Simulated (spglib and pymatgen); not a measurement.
Space group P6₃mc (No. 186); a = 4.662 Å, b = 4.662 Å, c = 7.767 Å, α = 90.00°, β = 90.00°, γ = 120.00°

```csv
atom,site,symmetry,x,y,z
Ce,2a,3m.,0.0000,0.0000,0.0095
Cu,2b,3m.,0.6667,0.3333,0.3285
Pb,2b,3m.,0.3333,0.6667,0.2437
```

The cell is strained by -2 % along [110]; perpendicular directions and fractional coordinates are kept.

What space group results, and how do the sites split?

Orthorhombic, point group mm2 (order 4, from 12), Pearson symbol oS12. Geometry alone; nothing is said of energy. Sites in one of the equivalent settings:

Space group Cmc2₁ (No. 36); a = 4.5683 Å, b = 8.0740 Å, c = 7.7673 Å, α = β = γ = 90.00°

```csv
atom,site,symmetry,x,y,z
Ce,4a,m..,0.0000,0.0000,0.4905
Cu,4a,m..,0.0000,0.6667,0.1715
Pb,4a,m..,0.0000,0.3333,0.2563
```

Coordinates from mp-1096897 of the Materials Project (computed, not measured). By spglib and pymatgen, symprec 0.01 Å.
